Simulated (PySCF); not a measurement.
Gas-phase reaction: 2 c-Si₃H₆ + 3 C₄H₈ (isobutene) → 6 (CH₃)₂Si

Energies from PySCF, thermal terms from the rigid-rotor harmonic-oscillator model, ideal gas at 1 bar. † marks an energy on the PBE0/def2-TZVP geometry and frequencies; other levels use their own. CCSD(T) freezes the core. 6-31G* has spherical d functions here. All species are closed-shell singlets. B3LYP is the form with VWN-RPA correlation. c-Si₃H₆, (CH₃)₂Si: computed as isolated molecules; such fragments, hydroxides, amides, oligomers or adducts are transient or little studied in the gas. CCSD(T) isn't extrapolated to the basis-set limit.

CCSD(T)/def2-SVP† gives ΔH°(298 K) = 462 kJ.

Problem. What do B3LYP/6-31G*, LDA/def2-TZVP†, PBE0/def2-TZVP give?

Solution. B3LYP/6-31G*: 417 kJ; LDA/def2-TZVP†: 512 kJ; PBE0/def2-TZVP: 459 kJ. For scale, ΔH°(298 K) is 462 kJ at this level, 343 kJ at ωB97M-V/def2-TZVP†, and runs from 341 to 512 kJ over the 19 levels computed.
